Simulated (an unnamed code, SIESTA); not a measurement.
An unnamed-code input for a self-consistent single point of IrRu (P1, 2 atoms in the cell) (DFT, PBEsol, plane waves, PAW files made with PBE):

Input for the unnamed code:
```yaml
# IrRu
crystal:
  lattice:
    - [2.724910, 0.000000, 0.000000]
    - [-1.362455, 2.359841, 0.000000]
    - [0.000000, 0.000000, 4.330700]
  atoms:
    - { symbol: Ru, position_ang: [1.291710, 0.795830, 0.018687] }
    - { symbol: Ir, position_ang: [0.070747, -0.009218, 2.146663] }
kpoints:
  mp_grid: { grid: [11, 11, 6] }
hamiltonian:
  xc: pbesol
  pseudopotentials: { paw: { folder: ./paw }, kind: paw }
scf:
  occupations: { method: fermi_dirac, width: 0.01 Ry }
output:
  forces: true
  eigenvalues: true
  stress: true
```

Give the SIESTA input for the same structure, mesh, smearing and functional.

One input that does it (others would too):

```
# files in the folder: Ru.psml Ir.psml (PseudoDojo PBEsol standard)
SystemName  IrRu
SystemLabel IrRu

NumberOfAtoms                2
NumberOfSpecies              2
%block ChemicalSpeciesLabel
  1 44 Ru
  2 77 Ir
%endblock ChemicalSpeciesLabel
LatticeConstant              1.0 Bohr
%block LatticeVectors
     5.149333614    0.000000000    0.000000000
    -2.574666807    4.459453188    0.000000000
     0.000000000    0.000000000    8.183836928
%endblock LatticeVectors
AtomicCoordinatesFormat      Ang
%block AtomicCoordinatesAndAtomicSpecies
     1.291709524    0.795830419    0.018686971  1
     0.070746838   -0.009217539    2.146663029  2
%endblock AtomicCoordinatesAndAtomicSpecies

XC.functional                GGA
XC.authors                   PBEsol
PAO.BasisSize                TZP
PAO.EnergyShift              0.01 Ry
MeshCutoff                   400 Ry
%block kgrid.MonkhorstPack
   11   0   0  0.0
    0  11   0  0.0
    0   0   6  0.0
%endblock kgrid.MonkhorstPack
OccupationFunction           FD
ElectronicTemperature        136.0 meV

MaxSCFIterations             150
SCF.Mixer.Method             Broyden
SCF.Mixer.Weight             0.25
SCF.Mixer.History            6
SCF.DM.Tolerance             1.0E-05
Diag.ParallelOverK           true
WriteForces                  true
```

Basis settings and potentials, where a program has them, do not carry over. This input uses DFT, GGA PBEsol, numerical atomic orbitals TZP, PseudoDojo PBEsol standard norm-conserving potentials (rewritten from UPF to PSML). The width in Ry is rounded to four decimals.

The starting cell comes from a database of computed structures (which also holds hypothetical and non-ambient phases and stackings), without a prior relaxation at this level. Its atoms were displaced at random from the sites of space group no. 187.
